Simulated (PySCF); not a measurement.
Gas-phase reaction: WF6 + 2 FO → WO2F2 + 6 F

Method: PySCF energies plus ideal-gas RRHO corrections (1 bar). † marks an energy on the PBE0/def2-TZVP geometry and frequencies. MP2 and CCSD(T) freeze the core. Open shells (unrestricted): FO (multiplicity 2), F (multiplicity 2); the rest are closed-shell singlets. Spin-orbit splitting is ignored; it lowers the true energy and changes the entropy of FO, F. B3LYP is the form with VWN-RPA correlation. W: scalar-relativistic def2 core potential, no spin-orbit coupling. WO2F2: computed as isolated molecules; such fragments, hydroxides, amides, oligomers or adducts are transient or little studied in the gas. MP2 isn't extrapolated to the basis-set limit. CCSD(T) isn't extrapolated to the basis-set limit. Warning, large T1 diagnostic: WF6, WO2F2 (CCSD(T)/def2-SVP†).

LDA/def2-TZVP† gives ΔH°(298 K) = 1560 kJ.

Q: What do MP2/def2-SVP†, B3LYP/def2-TZVP†, CCSD(T)/def2-SVP† give?

A: MP2/def2-SVP†: 867 kJ; B3LYP/def2-TZVP†: 1032 kJ; CCSD(T)/def2-SVP†: 877 kJ. For scale, ΔH°(298 K) is 1560 kJ at this level, 1053 kJ at ωB97M-V/def2-TZVP†, and runs from 370 to 1560 kJ over the 17 levels computed.
